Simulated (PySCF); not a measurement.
Gas-phase reaction: WO2F2 + 2 Cl2 = WOCl4 + 2 F + O

Method: PySCF energies plus ideal-gas RRHO corrections (1 bar). † marks an energy on the PBE0/def2-TZVP geometry and frequencies. Open shells (unrestricted): F (multiplicity 2), O (multiplicity 3); the rest are closed-shell singlets. Spin-orbit splitting is ignored; it lowers the true energy and changes the entropy of F, O. B3LYP is the form with VWN-RPA correlation. W: scalar-relativistic def2 core potential, no spin-orbit coupling. WO2F2: computed as isolated molecules; such fragments, hydroxides, amides, oligomers or adducts are transient or little studied in the gas.

| level | ΔH°(298 K), kJ |
|---|---|
| B3LYP/def2-TZVP† | 799 |
| BLYP/def2-TZVP† | 871 |
| HF/def2-TZVP† | (withheld) |
| PBE0/def2-SVP† | 723 |
| ωB97M-V/def2-TZVP† | (withheld) |
| ωB97X-V/def2-TZVP† | (withheld) |

Task: Some entries are withheld; supply them.

Result: 
- HF/def2-TZVP†, ΔH°(298 K), kJ: 304
- ωB97M-V/def2-TZVP†, ΔH°(298 K), kJ: 787
- ωB97X-V/def2-TZVP†, ΔH°(298 K), kJ: 791
